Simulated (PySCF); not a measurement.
Gas-phase reaction: 3 SnH₂Cl₂ → 2 SnHCl₃ + SnH₂ + 2 H

Computed with PySCF (xtb for GFN2) and rigid-rotor harmonic-oscillator thermochemistry at 1 bar. † marks an energy on the PBE0/def2-TZVP geometry and frequencies; other levels use their own. CCSD(T) freezes the core. Open shells (unrestricted): H (multiplicity 2); the rest are closed-shell singlets. GFN2 has no spin-polarisation term. Sn: scalar-relativistic def2 core potential, no spin-orbit coupling. SnH₂Cl₂, SnHCl₃, SnH₂: computed as isolated molecules; such fragments, hydroxides, amides, oligomers or adducts are transient or little studied in the gas. CCSD(T) isn't extrapolated to the basis-set limit.

```tsv
level	ΔH°(298 K), kJ
BLYP/def2-TZVP†	(withheld)
CCSD(T)/def2-TZVPP†	531
GFN2-xTB	491
PBE/def2-SVP	(withheld)
PBE/def2-TZVP†	503
PBE0/def2-SVP†	(withheld)
LDA/def2-TZVP†	(withheld)
ωB97X-V/def2-TZVP†	538
```

What belongs in the gaps?


- BLYP/def2-TZVP†, ΔH°(298 K), kJ: 499
- PBE/def2-SVP, ΔH°(298 K), kJ: 498
- PBE0/def2-SVP†, ΔH°(298 K), kJ: 512
- LDA/def2-TZVP†, ΔH°(298 K), kJ: 576
